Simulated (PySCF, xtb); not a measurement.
Bonds broken one at a time in the series Al Cl-NH2. Gas-phase values, no solvent. Strings in code marks are SMILES.

Quantity: homolytic bond dissociation enthalpy at 298 K (no spin–orbit term), in kJ/mol. Enthalpy corrections at 298 K come from GFN2-xTB frequencies (xtb).

Level 1: M06-2X/6-31G* // r2SCAN-D4/def2-TZVP (PySCF)
Level 2: PBE/6-31G* // r2SCAN-D4/def2-TZVP (PySCF)
Level 3: HF/3-21G // r2SCAN-D4/def2-TZVP (PySCF)
Level 4: HF/STO-3G // r2SCAN-D4/def2-TZVP (PySCF)

| species | level 1 | level 2 | level 3 | level 4 |
|---|---|---|---|---|
| N–Al bond of `[NH2][Al]([Cl])[Cl]`, giving `[Cl][Al][Cl]` and `[NH2]` | 439.5 | 420.2 | 362.8 | 392.2 |
| N–Al bond of `[NH2][Al]([NH2])[NH2]`, giving `[NH2]` and `[NH2][Al][NH2]` | 438.3 | 410.2 | 356.0 | 437.2 |
| Cl–Al bond of `[Cl][Al]([Cl])[Cl]`, giving `[Cl]` and `[Cl][Al][Cl]` | 460.2 | 456.6 | 293.7 | 450.1 |
